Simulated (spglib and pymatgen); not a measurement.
**W(OF)2: one structure**

W(OF)2: orthorhombic, a = 5.4621 Å, b = 5.4851 Å, c = 8.5782 Å, α = 90.00°, β = 90.00°, γ = 90.00°.

Give the spacings of the planes (2 3 -2) and (230) and the angle between them.

d(2 3 -2) = 1.432 Å, d(230) = 1.519 Å, angle between normals 19.5°; both lie in the zone [3 -2 0].

Compute d for (0 -1 2) and (201) and their interplanar angle.

d(0 -1 2) = 3.379 Å, d(201) = 2.602 Å, angle between normals 76.2°; both lie in the zone [-1 4 2].

Compute d for (211) and (2 3 -1) and their interplanar angle.

d(211) = 2.351 Å, d(2 3 -1) = 1.496 Å, angle between normals 39.2°; both lie in the zone [-1 1 1].

Structure: Materials Project mp-759856, relaxed with DFT. (spglib and pymatgen; tolerance 0.01 Å.)
